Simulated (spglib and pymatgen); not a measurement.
Space group P6₃/mmc (No. 194); a = 8.187 Å, b = 8.187 Å, c = 8.429 Å, α = 90.00°, β = 90.00°, γ = 120.00°

```csv
atom,site,symmetry,x,y,z
Nd,6h,mm2,0.5012,0.0025,0.2500
Nd,2b,-6m2,0.0000,0.0000,0.2500
Si,12k,.m.,0.1672,0.3344,0.0000
Rh,4f,3m.,0.3333,0.6667,0.0040
```

All Si atoms are moved by 0.15 Å along [111], the rest is kept.

### Question
Which space group has the crystal after this change?

### Answer
Monoclinic, point group m (order 2, from 24), Pearson symbol mS48. Geometry alone; nothing is said of energy. Sites in one of the equivalent settings:

Space group Cc (No. 9); a = 8.1874 Å, b = 14.1809 Å, c = 8.4289 Å, α = 90.00°, β = 90.00°, γ = 90.00°

```json
[
 {"atom": "Nd", "site": "4a", "symmetry": "1", "x": "0.2519", "y": "0.2494", "z": "0.7500"},
 {"atom": "Nd", "site": "4a", "symmetry": "1", "x": "0.2481", "y": "0.2506", "z": "0.2500"},
 {"atom": "Nd", "site": "4a", "symmetry": "1", "x": "0.0000", "y": "0.4988", "z": "0.2500"},
 {"atom": "Nd", "site": "4a", "symmetry": "1", "x": "0.0000", "y": "0.0000", "z": "0.2500"},
 {"atom": "Si", "site": "4a", "symmetry": "1", "x": "0.0128", "y": "0.8328", "z": "0.0128"},
 {"atom": "Si", "site": "4a", "symmetry": "1", "x": "0.0128", "y": "0.1672", "z": "0.0127"},
 {"atom": "Si", "site": "4a", "symmetry": "1", "x": "0.2620", "y": "0.5836", "z": "0.0128"},
 {"atom": "Si", "site": "4a", "symmetry": "1", "x": "0.2635", "y": "0.0836", "z": "0.5127"},
 {"atom": "Si", "site": "4a", "symmetry": "1", "x": "0.2635", "y": "0.0836", "z": "0.0128"},
 {"atom": "Si", "site": "4a", "symmetry": "1", "x": "0.2620", "y": "0.4164", "z": "0.0127"},
 {"atom": "Rh", "site": "4a", "symmetry": "1", "x": "0.0000", "y": "0.6667", "z": "0.4960"},
 {"atom": "Rh", "site": "4a", "symmetry": "1", "x": "0.0000", "y": "0.6667", "z": "0.0040"}
]
```

Coordinates from mp-864665 of the Materials Project (computed, not measured). Worked out with spglib and pymatgen to 0.01 Å.
